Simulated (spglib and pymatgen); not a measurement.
Space group I4/mcm (No. 140); a = b = 9.1286 Å, c = 13.1585 Å, α = β = γ = 90.00°

```
atom  site  symmetry       x       y       z
----  ----  --------  ------  ------  ------
Tl      4c     4/m..  0.0000  0.0000  0.0000
Tl     16l       ..m  0.1472  0.3528  0.1515
Te      8h      m.2m  0.3429  0.1571  0.0000
Br      4a       422  0.0000  0.0000  0.2500
```

List the strongest reflections for Cu Kα radiation (λ = 1.54184 Å).

Simulated powder pattern, Cu Kα, λ = 1.54184 Å (kinematic, ideal powder, no thermal factors, no anomalous dispersion; the 30 strongest lines at most, above 1 %, up to 2θ = 90°):

```
2θ (°)  d (Å)  I/Imax (%)          hkl
------  -----  ----------  -----------
19.26   4.608         4.3        (112)
22.81   3.899         8.8        (211)
27.64   3.227         7.3        (220)
29.90   2.988         100        (213)
30.50   2.931          15        (114)
30.98   2.887          56        (310)
33.58   2.669         7.9        (204)
39.49   2.282         6.4        (400)
41.16   2.193         9.5        (006)
41.17   2.193         6.6        (323)
41.99   2.152         7.1        (330)
44.38   2.041         8.2        (420)
45.91   1.976          12        (413)
48.55   1.875         9.4        (404)
50.70   1.801         7.0        (334)
52.39   1.746          14        (316)
53.68   1.707         5.1        (217)
57.07   1.614         6.5        (440)
58.36   1.581          28  (523)+(406)
60.26   1.536         5.7        (336)
60.89   1.521         6.9        (600)
65.29   1.429         4.9        (318)
65.77   1.420         4.2        (613)
68.12   1.376         5.6        (219)
69.30   1.356         5.1        (543)
72.76   1.300         4.1  (446)+(633)
76.15   1.250         4.3        (606)
80.06   1.199         7.8        (730)
88.26   1.107         4.4        (529)
89.36   1.096         6.8  (813)+(646)
```

Coordinates from mp-1188637 of the Materials Project (computed, not measured). By spglib and pymatgen, symprec 0.01 Å.
